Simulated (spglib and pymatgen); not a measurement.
Space group I4/mmm (No. 139); a = b = 4.173 Å, c = 11.115 Å, α = β = γ = 90.00°

| atom | site | symmetry | x | y | z |
|---|---|---|---|---|---|
| Nd | 2a | 4/mmm | 0.0000 | 0.0000 | 0.0000 |
| Mn | 4d | -4m2 | 0.0000 | 0.5000 | 0.2500 |
| Ge | 4e | 4mm | 0.0000 | 0.0000 | 0.3852 |

**Question.** List all atoms of the conventional cell.

**Answer.** 10 atoms, in fractional coordinates:

| atom | x | y | z |
|---|---|---|---|
| Nd | 0.0000 | 0.0000 | 0.0000 |
| Nd | 0.5000 | 0.5000 | 0.5000 |
| Mn | 0.0000 | 0.5000 | 0.2500 |
| Mn | 0.0000 | 0.5000 | 0.7500 |
| Mn | 0.5000 | 0.0000 | 0.2500 |
| Mn | 0.5000 | 0.0000 | 0.7500 |
| Ge | 0.0000 | 0.0000 | 0.3852 |
| Ge | 0.0000 | 0.0000 | 0.6148 |
| Ge | 0.5000 | 0.5000 | 0.1148 |
| Ge | 0.5000 | 0.5000 | 0.8852 |

The structure is the DFT-relaxed one (GGA, GGA+U or r2SCAN) of Materials Project entry mp-21420. By spglib and pymatgen, symprec 0.01 Å.
